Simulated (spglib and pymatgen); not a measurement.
**CsHoCoSe3 in Cmcm**

Space group Cmcm (No. 63); a = 4.108 Å, b = 16.257 Å, c = 10.863 Å, α = 90.00°, β = 90.00°, γ = 90.00°

| atom | site | symmetry | x | y | z |
|---|---|---|---|---|---|
| Cs | 4c | m2m | 0.0000 | 0.2596 | 0.2500 |
| Ho | 4a | 2/m.. | 0.0000 | 0.0000 | 0.0000 |
| Co | 4c | m2m | 0.0000 | 0.5338 | 0.2500 |
| Se | 4c | m2m | 0.0000 | 0.0529 | 0.7500 |
| Se | 8f | m.. | 0.0000 | 0.6143 | 0.0652 |

All Co atoms are moved by 0.15 Å along [001], the rest is kept.

Q: Which space group has the crystal after this change?

A: Orthorhombic, point group mm2 (order 4, from 8), Pearson symbol oS24. Sites in one of the equivalent settings:

Space group Cmc2₁ (No. 36); a = 4.1080 Å, b = 16.2571 Å, c = 10.8633 Å, α = β = γ = 90.00°

```tsv
atom	site	symmetry	x	y	z
Cs	4a	m..	0.0000	0.2596	0.2500
Ho	4a	m..	0.0000	0.0000	0.0000
Co	4a	m..	0.0000	0.5338	0.2638
Se	4a	m..	0.0000	0.0529	0.7500
Se	4a	m..	0.0000	0.6143	0.4348
Se	4a	m..	0.0000	0.6143	0.0652
```

Structure: Materials Project mp-13259, relaxed with DFT. (spglib and pymatgen; tolerance 0.01 Å.)
